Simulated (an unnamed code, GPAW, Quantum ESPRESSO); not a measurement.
## One structure in several programs: CoIr (P1, 2 atoms in the cell)

Self-consistent single point.

```yaml
crystal:
  lattice:
    - [2.67464, 0.00000, 0.00000]
    - [-1.33732, 2.31631, 0.00000]
    - [0.00000, 0.00000, 4.10252]
  atoms:
    - { symbol: Co, position: [0.99412, 0.00164, 0.98829], spin: 3.0 }
    - { symbol: Ir, position: [0.67255, 0.33169, 0.51171] }
```
(The spins are starting values, not results.)

All programs got the same cell, k-point mesh and kind of occupations, and the same starting moments (in the unnamed code's words: kpoints.mp_grid.grid = 9 9 5; magnetization.spin_polarized = true; scf.occupations.method = gaussian; scf.occupations.width = 0.2 eV); potentials, basis and cutoffs are each program's usual ones.

```json
[
 {"code": "unnamed code", "model": "LDA (PW92), PAW files made with PBE", "pressure (GPa)": "-11.72", "largest force (eV/Å)": "1.050", "size of the net moment (μB/atom)": "0.77", "cutoff": "default"},
 {"code": "GPAW", "model": "LDA (Perdew-Wang 92), GPAW PAW datasets LDA (gpaw-data 1.0.1)", "pressure (GPa)": "-12.25", "largest force (eV/Å)": "1.049", "size of the net moment (μB/atom)": "0.76", "cutoff": "850 eV"},
 {"code": "Quantum ESPRESSO", "model": "LDA (PZ), GBRV 1.5 ultrasoft (LDA) pseudopotentials", "pressure (GPa)": "-10.81", "largest force (eV/Å)": "1.104", "size of the net moment (μB/atom)": "0.87", "cutoff": "50 Ry"}
]
```

The spread over the programs that give each value: pressure within 1.44 GPa; largest force within 0.055 eV/Å; size of the net moment within 0.11 μB/atom.

The starting cell comes from a database of computed structures (which also holds hypothetical and non-ambient phases and stackings), without a prior relaxation at this level. Its atoms were displaced at random from the sites of space group no. 187. On the unnamed code's run: Spin-orbit coupling is off. With one magnetic atom in the cell only a parallel order is possible. In the base run, with a pressure of about -12 GPa the cell is away from its equilibrium volume at this level. In the base run, forces exceed 1 eV/Å.

Question: Why do the programs differ, and what cannot be compared?

Answer: Differences of this kind can come from the potentials, where these differ, and from what each basis and cutoff leave unconverged. The valence holds different numbers of electrons (unnamed code 34, GPAW 24, Quantum ESPRESSO 32). The zero of total energies and Fermi levels follows the potentials and each program's conventions, so they are not compared here. The unnamed code's pressure is given at a fixed set of plane waves, as the other plane-wave codes print theirs; with its correction for the finite basis it is -11.64 GPa. The same LDA comes in different parametrisations, which differ slightly. Site moments depend on each program's spheres or projections; the total moment of the cell does not.

Left out of this page: ABINIT and FLEUR (stopped by limits of time or memory).

Keys are those of the unnamed code.
